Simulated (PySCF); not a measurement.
Gas-phase reaction: 3 ZrOCl₂ + 6 Cl ⇌ 3 ZrCl₄ + O₃

Energies from PySCF (xtb for GFN2), thermal terms from the rigid-rotor harmonic-oscillator model, ideal gas at 1 bar. † marks an energy on the PBE0/def2-TZVP geometry and frequencies; other levels use their own. CCSD(T) freezes the core. Open shells (unrestricted): Cl (multiplicity 2, electronic degeneracy 6); the rest are closed-shell singlets. GFN2 has no spin-polarisation term. Spin-orbit splitting is ignored; it lowers the true energy and changes the entropy of Cl. Zr: scalar-relativistic def2 core potential, no spin-orbit coupling. ZrOCl₂: computed as isolated molecules; such fragments, hydroxides, amides, oligomers or adducts are transient or little studied in the gas. CCSD(T) isn't extrapolated to the basis-set limit; its ΔH°(298 K) is -1242.3 kJ in def2-SVP and -1288.1 kJ in def2-TZVPP. The harmonic model lacks anharmonicity and excited electronic states, which grow with temperature; levels with a mode under 35 cm⁻¹ are left out. Strong static correlation: O₃. Soft modes under 120 cm⁻¹ make the harmonic entropy rough for ZrOCl₂, ZrCl₄. Warning, large T1 diagnostic: O₃, ZrOCl₂ (CCSD(T)/def2-SVP†, CCSD(T)/def2-TZVPP†).

ΔH° and ΔS° at 298 K: BLYP/def2-TZVP† -1310 kJ, -689 J/K; CCSD(T)/def2-SVP† -1242 kJ, -689 J/K; CCSD(T)/def2-TZVPP† -1288 kJ, -689 J/K; GFN2-xTB -1734 kJ, -635 J/K.

### Question
With the heat capacities included, give log10 K (1 bar) at 600, 1000, 1200, 1600, 2500 K from BLYP/def2-TZVP†, CCSD(T)/def2-SVP†, CCSD(T)/def2-TZVPP†, GFN2-xTB.

### Answer
```tsv
T (K)	BLYP/def2-TZVP†	CCSD(T)/def2-SVP†	CCSD(T)/def2-TZVPP†	GFN2-xTB
600	78.0	72.1	76.1	117.8
1000	32.4	28.9	31.3	57.4
1200	21.0	18.1	20.1	42.3
1600	6.8	4.6	6.1	23.5
2500	-8.5	-9.9	-9.0	3.2
```
